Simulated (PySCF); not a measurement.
Positional isomers: styrene silyl+vinyl. All species are isolated molecules in the gas phase. One relaxed conformer stands for each flexible species; it need not be the lowest. Strings in code marks are SMILES.

These are B3LYP-D3(BJ)/def2-TZVP // B3LYP-D3(BJ)/def2-SVP in PySCF values and carry that method's errors. All candidates: neutral, multiplicity 1. B3LYP has the VWN-RPA correlation part, as in Gaussian. Excitations are Tamm–Dancoff values on a coarser integration grid. The basis has no diffuse functions, so Rydberg states are missing or too high.

- S1 excitation (TDA): 4.46 eV
- brightest of the four lowest singlets (TDA): 4.46 eV
- LUMO: -1.79 eV

Question: Say which member has these values.
(A) `C=CC(=C)c1cccc([SiH3])c1` (C–C–C–C torsion 171°, C–C–C–C torsion 126°)
(B) `C=C/C([SiH3])=C\c1ccccc1` (C–C–C–Si torsion -18°, C–C–C–C torsion 148°)
(C) `C=C/C(=C/[SiH3])c1ccccc1` (C–C–C–C torsion -174°, C–C–C–C torsion -118°)
(D) `C=C/C=C/c1cccc([SiH3])c1` (C–C–C–C torsion -180°, C–C–C–C torsion 1°)

Answer: B, `C=C/C([SiH3])=C\c1ccccc1` (C–C–C–Si torsion -18°, C–C–C–C torsion 148°). The others give `C=C/C=C/c1cccc([SiH3])c1` (C–C–C–C torsion -180°, C–C–C–C torsion 1°): 4.27 eV, 4.52 eV, -1.85 eV; `C=CC(=C)c1cccc([SiH3])c1` (C–C–C–C torsion 171°, C–C–C–C torsion 126°): 4.76 eV, 5.04 eV, -1.32 eV; `C=C/C(=C/[SiH3])c1ccccc1` (C–C–C–C torsion -174°, C–C–C–C torsion -118°): 4.71 eV, 4.71 eV, -1.58 eV
